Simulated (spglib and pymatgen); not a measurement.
## Zr₅SiSb₃ in P6₃/mcm

Space group P6₃/mcm (No. 193); a = b = 8.6375 Å, c = 5.8480 Å, α = β = 90.00°, γ = 120.00°

```json
[
 {"atom": "Zr", "site": "6g", "symmetry": "m2m", "x": "0.2597", "y": "0.2597", "z": "0.7500"},
 {"atom": "Zr", "site": "4d", "symmetry": "3.2", "x": "0.3333", "y": "0.6667", "z": "0.0000"},
 {"atom": "Si", "site": "2b", "symmetry": "-3.m", "x": "0.0000", "y": "0.0000", "z": "0.0000"},
 {"atom": "Sb", "site": "6g", "symmetry": "m2m", "x": "0.3951", "y": "0.3951", "z": "0.2500"}
]
```

Problem. What layers does a cut along (110) meet, and what is the surface unit cell?

Solution. Surface mesh 5.848 Å × 14.961 Å, angle 90.0°, area 87.49 Å². The stacking repeats (up to a lateral shift) every 4.319 Å. Layers (atoms within 0.1 Å grouped), per mesh:

| layer | height (Å) | atoms | gap to next (Å) |
|---|---|---|---|
| 1 | 0.00 | Sb | 0.22 |
| 2 | 0.22 | Zr2 | 0.58 |
| 3 | 0.80 | Sb2 | 0.37 |
| 4 | 1.17 | Zr | 0.17 |
| 5 | 1.34 | Zr | 0.37 |
| 6 | 1.71 | Sb2 | 0.58 |
| 7 | 2.29 | Zr2 | 0.22 |
| 8 | 2.51 | Sb | 0.91 |
| 9 | 3.41 | Zr4 Si2 | 0.91 |

The structure is the DFT-relaxed one (GGA, GGA+U or r2SCAN) of Materials Project entry mp-542816. Analysis: spglib and pymatgen, 0.01 Å.
